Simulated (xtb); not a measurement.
GeH8N2Si, SMILES N[SiH2][NH][GeH3]. All values are semi-empirical tight-binding results from xtb (GFN2-xTB unless named), good for trends rather than for accurate numbers. Geometry: GFN2-xTB. This is a generated structure with no PubChem entry under its InChIKey; it may be hypothetical. One conformer was computed; it need not be the lowest.

For metal compounds this method's bond lengths and energies can be far off.

The orbital gap is 5.82 eV, the zero-point energy comes out as 49.5 kcal/mol and the G − E(el) at 298.15 K (modified RRHO) is 29.1 kcal/mol.
